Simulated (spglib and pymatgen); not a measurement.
```yaml
crystal:
  lattice:
    - [7.14005, 0.00000, 0.00000]
    - [-3.57003, 6.18346, 0.00000]
    - [0.00000, 0.00000, 4.05341]
  atoms:
    - { symbol: Tb, position: [0.00000, 0.58279, 0.50000] }
    - { symbol: Tb, position: [0.58279, 0.00000, 0.50000] }
    - { symbol: Tb, position: [0.41721, 0.41721, 0.50000] }
    - { symbol: Al, position: [0.76560, 0.76560, 0.00000] }
    - { symbol: Al, position: [0.00000, 0.23440, 0.00000] }
    - { symbol: Al, position: [0.23440, 0.00000, 0.00000] }
    - { symbol: Pd, position: [0.33333, 0.66667, 0.00000] }
    - { symbol: Pd, position: [0.66667, 0.33333, 0.00000] }
    - { symbol: Pd, position: [0.00000, 0.00000, 0.50000] }
```

Give the reciprocal lattice vectors (with 2π) and the volume of the Brillouin zone.

rows in 1/Å:
```
0.8800  0.5081  0.0000
0.0000  1.0161  0.0000
0.0000  0.0000  1.5501
```

Zone volume 1.386 Å⁻³.

How many irreducible k-points remain of a Γ-centred 4×4×6 mesh, with time reversal?

16 of 96.

Give a standard band path and its points in this reciprocal basis.

One answer among several that fit: the path of Hinuma et al. (seekpath, lattice type hP2): Γ–M, M–K, K–Γ, Γ–A, A–L, L–H, H–A, L–M, H–K.

```tsv
point	k1	k2	k3
Γ	0.0000	0.0000	0.0000
M	0.5000	0.0000	0.0000
K	0.3333	0.3333	0.0000
A	0.0000	0.0000	0.5000
L	0.5000	0.0000	0.5000
H	0.3333	0.3333	0.5000
```

Coordinates from mp-3197 of the Materials Project (computed, not measured). By spglib and pymatgen, symprec 0.01 Å.
